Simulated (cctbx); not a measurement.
# Which space group?

Cell: a = 10.0590 Å, b = 9.9910 Å, c = 7.6460 Å, α = 90.00°, β = 127.64°, γ = 90.00°. Expected content of the cell: Cu16 S14.

The data are simulated with cctbx, not measured: Ag Kα, λ = 0.56087 Å, to d = 0.8 Å, 95 % of the full sphere, strongest reflection 40000 counts, noise from counting, a 3 % proportional error and a noise floor of 2 counts (s.d.); no absorption, some extinction.

Tests on the unmerged data give:

```text
4723 reflections to d = 0.801 A
centring   violations  <I/sigma> of those
    A        972 of  2356      5.3
    B        972 of  2362      5.3
    C          0 of  2364      0.0
    I       1015 of  2370      5.7
    R       1316 of  3153      6.2
    F        972 of  3541      3.5
Laue class    unique    Rint  (classes that these axes allow; Friedel mates merged)
C 1 2/m 1         659   0.024
space group    extra absences  I>4sigma  <I/sigma>
C 1 2 1                 0          0         -  acentric
C 1 m 1                 0          0         -  acentric
C 1 2/m 1               0          0         -  centric
Wilson B = 1.54 A^2   <|E^2-1|> = 1.281 (0.968 centric, 0.736 acentric)   E^2>4: 9.2 %
shell (A)         n   <I/sigma>
 6.23 - 1.59     87     23.9
 1.59 - 1.27     83     21.2
 1.27 - 1.11     84     25.5
 1.11 - 1.01     76     22.4
 1.01 - 0.94     92     20.1
 0.94 - 0.88     74     19.3
 0.88 - 0.84     81     19.5
 0.84 - 0.80     82     17.6
```

**Question.** What are the lattice type, the Laue class and the likely space group?

The reflections that C centring forbids are absent (⟨I/σ⟩ near 0), so the lattice is C.

Only C 1 2/m 1 fits these axes (Rint 0.024); a search for a hidden higher lattice was not made.

3 settings pass the absence test. No glide or screw absences show, which leaves C 1 2 1, C 1 m 1 and C 1 2/m 1.

⟨|E²−1|⟩ = 1.281 is above even the centric ideal, a mark of pseudo-translation (a class of systematically weak reflections). It says nothing here on a centre of symmetry. The Wilson B of 1.54 Å² means U ≈ 0.0195 Å².

The true group is C2 (no. 5), Laue class 2/m, non-centrosymmetric. The tables only narrow the choice to the tied entries; cell content, site symmetry and trial solutions must settle it.

This is a model crystal, built by substitution and not relaxed, with assumed displacement parameters.

Cost of the run (cctbx, space-group search, Cu8S7): 0.3 s of wall time on 1 thread of Arm Neoverse V2, shared host.

[Logs are printed without paths, hosts, clocks, repeated set-up lines and the standing remarks that a program may print on its own settings, such as how far it seeks lower states.]
